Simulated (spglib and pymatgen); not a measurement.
Space group Ibam (No. 72); a = 4.988 Å, b = 9.910 Å, c = 11.647 Å, α = β = γ = 90.00°

| atom | site | symmetry | x | y | z |
|---|---|---|---|---|---|
| Rb | 8j | ..m | 0.2372 | 0.1281 | 0.0000 |
| Li | 8g | .2. | 0.0000 | 0.2401 | 0.2500 |
| Li | 4a | 222 | 0.0000 | 0.0000 | 0.2500 |
| Ga | 4b | 222 | 0.0000 | 0.5000 | 0.2500 |
| O | 16k | 1 | 0.2666 | 0.1183 | 0.3293 |

**Question.** Expand the sites to the full conventional cell.

**Answer.** 40 atoms, in fractional coordinates:

| atom | x | y | z |
|---|---|---|---|
| Rb | 0.2372 | 0.1281 | 0.0000 |
| Rb | 0.2372 | 0.8719 | 0.5000 |
| Rb | 0.2628 | 0.3719 | 0.5000 |
| Rb | 0.2628 | 0.6281 | 0.0000 |
| Rb | 0.7372 | 0.3719 | 0.0000 |
| Rb | 0.7372 | 0.6281 | 0.5000 |
| Rb | 0.7628 | 0.1281 | 0.5000 |
| Rb | 0.7628 | 0.8719 | 0.0000 |
| Li | 0.0000 | 0.2401 | 0.2500 |
| Li | 0.0000 | 0.2401 | 0.7500 |
| Li | 0.0000 | 0.7599 | 0.2500 |
| Li | 0.0000 | 0.7599 | 0.7500 |
| Li | 0.5000 | 0.2599 | 0.2500 |
| Li | 0.5000 | 0.2599 | 0.7500 |
| Li | 0.5000 | 0.7401 | 0.2500 |
| Li | 0.5000 | 0.7401 | 0.7500 |
| Li | 0.0000 | 0.0000 | 0.2500 |
| Li | 0.0000 | 0.0000 | 0.7500 |
| Li | 0.5000 | 0.5000 | 0.2500 |
| Li | 0.5000 | 0.5000 | 0.7500 |
| Ga | 0.0000 | 0.5000 | 0.2500 |
| Ga | 0.0000 | 0.5000 | 0.7500 |
| Ga | 0.5000 | 0.0000 | 0.2500 |
| Ga | 0.5000 | 0.0000 | 0.7500 |
| O | 0.2334 | 0.3817 | 0.1707 |
| O | 0.2334 | 0.3817 | 0.8293 |
| O | 0.2334 | 0.6183 | 0.3293 |
| O | 0.2334 | 0.6183 | 0.6707 |
| O | 0.2666 | 0.1183 | 0.3293 |
| O | 0.2666 | 0.1183 | 0.6707 |
| O | 0.2666 | 0.8817 | 0.1707 |
| O | 0.2666 | 0.8817 | 0.8293 |
| O | 0.7334 | 0.1183 | 0.1707 |
| O | 0.7334 | 0.1183 | 0.8293 |
| O | 0.7334 | 0.8817 | 0.3293 |
| O | 0.7334 | 0.8817 | 0.6707 |
| O | 0.7666 | 0.3817 | 0.3293 |
| O | 0.7666 | 0.3817 | 0.6707 |
| O | 0.7666 | 0.6183 | 0.1707 |
| O | 0.7666 | 0.6183 | 0.8293 |

Coordinates from mp-1209478 of the Materials Project (computed, not measured). Analysis: spglib and pymatgen, 0.01 Å.
